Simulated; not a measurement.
Input (B3LYP-D3(BJ)/def2-TZVP):

Input for the program:
```yaml
crystal:
  periodic: [false, false, false]
  atoms:
    - {symbol: Si, position_ang: [1.79714279, 0.68090968, 0.01289853]}
    - {symbol: Si, position_ang: [-0.19661942, -0.06449016, -0.01891756]}
    - {symbol: H, position_ang: [-1.58913492, -0.58526710, -0.04113866]}
basis:
  gaussian:
    orbitals: def2-TZVP
hamiltonian:
  xc: b3lyp
  dispersion: d3bj
magnetization: {spin_polarized: true, initial_magnetization: 1}
relax: {f_tol: 0.002, max_steps: 150}
```

Output:

```
Functional definition: B3LYP
integrals: 0.02 GiB planned
566 factors; their error is unknown
mean field: 0.24 GiB planned
mean field evaluation 1: about -15768.5274 eV, gradient 9.0e0 eV
mean field evaluation 2: about -15768.7716 eV, gradient 7.5e0 eV
mean field evaluation 4: about -15769.1528 eV, gradient 1.6e0 eV
mean field evaluation 8: about -15769.2292 eV, gradient 2.2e-2 eV
mean field evaluation 16: about -15769.2292 eV, gradient 2.2e-4 eV
mean field evaluation 32: about -15769.2231 eV, gradient 7.4e-1 eV
mean field evaluation 64: about -15769.2292 eV, gradient 5.7e-2 eV
mean field -15769.22920664 eV, -579.5084845765 hartree, gradient 2.6e-10 eV, S^2 0.754571; 6 other end points of the search recorded, 0 dependent functions left out
the calculation of the forces begins
reference -15769.22939963 eV, -579.5084916687 hartree; 15, 14 occupied and 65, 66 virtual orbitals, 566 factors
relax step   1: F+E_penalty+E_count = -15769.36071534 eV  Δ(F+E_penalty+E_count) = +0.000e0 eV  max|allowed force component| = 1.198e-1 eV/Å  Δτ_max = 0.0000 Å  (459 SCF iters, accepted)
these checks for a lower state are left out or cut short: starts, cluster_reference, orbital_swaps, neighbouring_geometries, increment
integrals: 0.02 GiB planned
566 factors; their error is unknown
mean field: 0.24 GiB planned
mean field evaluation 96: about -15769.2298 eV, gradient 5.7e-2 eV
mean field -15769.22983718 eV, -579.5085077484 hartree, gradient 2.8e-10 eV, S^2 0.754596; 0 other end points of the search recorded, 0 dependent functions left out
the calculation of the forces begins
reference -15769.23003021 eV, -579.5085148422 hartree; 15, 14 occupied and 65, 66 virtual orbitals, 566 factors
relax step   2: F+E_penalty+E_count = -15769.36124021 eV  Δ(F+E_penalty+E_count) = -5.249e-4 eV  max|allowed force component| = 1.593e-2 eV/Å  Δτ_max = 0.0051 Å  (143 SCF iters, accepted)
these checks for a lower state are left out or cut short: starts, cluster_reference, orbital_swaps, neighbouring_geometries, increment
integrals: 0.02 GiB planned
566 factors; their error is unknown
mean field: 0.24 GiB planned
mean field -15769.22986700 eV, -579.5085088443 hartree, gradient 1.2e-11 eV, S^2 0.754598; 0 other end points of the search recorded, 0 dependent functions left out
the calculation of the forces begins
reference -15769.23006005 eV, -579.5085159387 hartree; 15, 14 occupied and 65, 66 virtual orbitals, 566 factors
relax step   3: F+E_penalty+E_count = -15769.36125254 eV  Δ(F+E_penalty+E_count) = -1.233e-5 eV  max|allowed force component| = 8.922e-4 eV/Å  Δτ_max = 0.0009 Å  (163 SCF iters, accepted)
integrals: 0.02 GiB planned
566 factors; their error is unknown
mean field: 0.24 GiB planned
mean field evaluation 128: about -15769.1336 eV, gradient 2.3e0 eV
mean field evaluation 160: about -15769.2299 eV, gradient 2.3e-3 eV
mean field evaluation 192: about -15769.1120 eV, gradient 3.1e0 eV
mean field -15769.22986700 eV, -579.5085088443 hartree, gradient 4.6e-11 eV, S^2 0.754598; 7 other end points of the search recorded, 0 dependent functions left out
the calculation of the forces begins
reference -15769.23006005 eV, -579.5085159387 hartree; 15, 14 occupied and 65, 66 virtual orbitals, 566 factors
Total energy: -15769.36144558 eV, -579.5133442681 hartree
Atom 0 at     1.802589     0.682947     0.012985 Å, force    -0.000103    -0.000037    -0.000003 eV/Å
Atom 1 at    -0.197896    -0.064970    -0.018937 Å, force     0.000892     0.000329     0.000017 eV/Å
Atom 2 at    -1.593305    -0.586825    -0.041206 Å, force    -0.000789    -0.000292    -0.000014 eV/Å
Dipole moment:    -0.167507    -0.062638    -0.002683 e Å
```

It need not be the lowest isomer of its formula.
